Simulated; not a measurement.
In doubt: one-shot GW on d or f shells is unsure (in some of the runs), so the values of those runs are not to be relied on.

System: LuBrO (layers cut from the bulk crystal).

The cell holds 12 atoms: 4 Br, 4 Lu and 4 O. Cell: a = 3.702 Å, b = 3.702 Å, c = 50.000 Å, α = 90.0°, β = 90.0°, γ = 90.0°. It derives from LuBrO. Regions: layer 1, 6 atoms (2 Br, 2 Lu and 2 O); layer 2, 6 atoms (2 Br, 2 Lu and 2 O). Vacuum lies along c.

```xyz
12
Lattice="3.7023 0.0000 0.0000 0.0000 3.7023 0.0000 0.0000 0.0000 50.0000" Properties=species:S:1:pos:R:3
Br    1.8511    0.0000   18.2998
Lu    0.0000    1.8511   19.9293
O     1.8511    1.8511   21.0417
O     0.0000    0.0000   21.0417
Lu    1.8511    0.0000   22.1563
Br    0.0000    1.8511   23.7434
Br    1.8511    0.0000   26.2566
Lu    0.0000    1.8511   27.8437
O     1.8511    1.8511   28.9583
O     0.0000    0.0000   28.9583
Lu    1.8511    0.0000   30.0707
Br    0.0000    1.8511   31.7002
```

The structure was relaxed with PBEsol-D3(BJ). In the band run's own cell and settings the largest force is 0.08 eV/Å. The runs that relaxed it are not among those shown. Spin-orbit coupling is left out unless a run names it.

Gaps computed with an electronic-structure code without a self-energy: PBEsol 4.15 eV and HSE06 5.64 eV.

**Question.** Estimate the G0W0@PBEsol gap with 6×6×1 mesh, 815 empty bands, screening to 65 eV, PAW set soft_1 files.

About 6.08 eV: on its mesh the run moves the gap from 4.15 eV by +1.93 eV. Among the scalar-relativistic levels given, HSE06 is nearest (−0.44 eV). Bands and cutoff are finite, so the gap is not at the basis limit. The miss can reach some tenths of an eV and take either sign; the mesh is an error of its own. The mesh in the plane is coarse for a sheet; gap and any exciton binding can still move on denser ones. The many-body steps are scalar-relativistic: spin-orbit coupling is not in them.

Measured cost of this study's runs, whether or not they are used above (LuBrO, 12 atoms, k-mesh 6×6×1, cutoff 420 eV), all on 1 × NVIDIA H100 80GB HBM3 (shared by up to 6 runs) with 3 threads of AMD EPYC 7R13 (Zen 3), shared host:

| run | level | empty bands | screening cutoff | frequencies | wall time |
| --- | --- | --- | --- | --- | --- |
| SCF and bands | PBEsol | – | – | – | 26 s |
| G0W0 | PBEsol | 815 | 65 eV | contour deformation | 5.3 min |
| SCF and bands | HSE06 | – | – | – | 2.6 min |

[Paths, hosts, dates, memory and timing lines, banners, echoed tables and standing remarks are left out of the program output.]

[Logs are printed without paths, hosts, clocks, repeated set-up lines and the standing remarks that a program may print on its own settings, such as how far it seeks lower states.]

[Runs of the session that timed out or met a known fault of the program may be left out.]

[Cells called generated may have been cut or substituted from an entry of the Crystallography Open Database or the Materials Project.]

[Hosts, paths, dates, database ids (printed as entryN), source tags and the programs' standing remarks are cut or masked in the printed files.]
